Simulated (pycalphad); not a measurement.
All values are pycalphad results on the COST 507 light-alloy database (1999) (1 atm), not direct measurements. The database dates from 1999; later assessments differ in places, in temperatures and in the compounds included.

Problem. How does the equilibrium phase assembly of Zn-88.49Sn (wt.%) change on cooling from 900 K to 300 K?

Solution. 
| T (K) | phases above | phases below |
|---|---|---|
| 502.6 | liquid | hcp (Zn) + liquid |
| 471.7 | hcp (Zn) + liquid | bct (Sn) + hcp (Zn) |
Changes were sought between steps of 10 K, so a narrower field can be missed.
